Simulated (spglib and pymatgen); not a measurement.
Space group Imma (No. 74); a = 6.6504 Å, b = 9.4098 Å, c = 6.6695 Å, α = 90.00°, β = 90.00°, γ = 90.00°

| atom | site | symmetry | x | y | z |
|---|---|---|---|---|---|
| Ca | 4e | mm2 | 0.0000 | 0.2500 | 0.4661 |
| Ca | 8g | .2. | 0.2500 | 0.5173 | 0.2500 |
| Si | 4e | mm2 | 0.0000 | 0.7500 | 0.0011 |
| O | 4b | 2/m.. | 0.0000 | 0.0000 | 0.5000 |

The cell is strained by +2 % along [111]; perpendicular directions and fractional coordinates are kept.

### Question
Which space group has the crystal after this change?

### Answer
Triclinic, point group -1 (order 2, from 8), Pearson symbol aP10. Sites in one of the equivalent settings:

Space group P-1 (No. 2); a = 6.6568 Å, b = 6.6838 Å, c = 6.6905 Å, α = 61.02°, β = 60.29°, γ = 60.20°

| atom | site | symmetry | x | y | z |
|---|---|---|---|---|---|
| Ca | 2i | 1 | 0.2161 | 0.2500 | 0.2839 |
| Ca | 2i | 1 | 0.7327 | 0.2673 | 0.2327 |
| Ca | 2i | 1 | 0.2673 | 0.2327 | 0.7673 |
| Si | 2i | 1 | 0.2511 | 0.7500 | 0.2489 |
| O | 1c | -1 | 0.0000 | 0.5000 | 0.0000 |
| O | 1f | -1 | 0.5000 | 0.0000 | 0.5000 |

Structure: Materials Project mp-1205330, relaxed with DFT. Worked out with spglib and pymatgen to 0.01 Å.
